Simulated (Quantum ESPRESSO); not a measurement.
```
K3YCl6
1.0
    0.00000     5.61275     5.61275
    5.61275     0.00000     5.61275
    5.61275     5.61275     0.00000
K Y Cl
3 1 6
Direct
  0.75000   0.75000   0.75000
  0.25000   0.25000   0.25000
  0.50000   0.50000   0.50000
  0.00000   0.00000   0.00000
  0.76542   0.23458   0.23458
  0.23458   0.76542   0.76542
  0.23458   0.76542   0.23458
  0.76542   0.23458   0.76542
  0.23458   0.23458   0.76542
  0.76542   0.76542   0.23458
```
The geometry is a computed Materials Project entry, not a measured one. It is K3YCl6 in Fm-3m; whether this form has been observed was not checked. Stability against distortions was not tested. The run has no spin polarisation.

A lattice sum over point charges, one formal value an element (K +1, Y +3, Cl -1), with no Sternheimer factor, costs far less than a self-consistent run. Taken along the main axis of each site's self-consistent tensor, it gives:

```tsv
site	V along that axis, point charges (a.u.)
Cl (atoms 5, 6, 7, 8, 9, 10)	0.042
```

Question: How do the values of a PBE PAW density (pw.x of a modified build of Quantum ESPRESSO, JTH datasets) with the all-electron reconstruction of Petrilli and co-workers compare?

Answer: 
```
site  Vzz, PAW (a.u.)  PAW over point charges
----  ---------------  ----------------------
Cl              0.272                     6.5
```
  Cores are frozen. Against all-electron runs on small test molecules, this scheme's |Vzz| missed by −3 to −9 % on Cl.
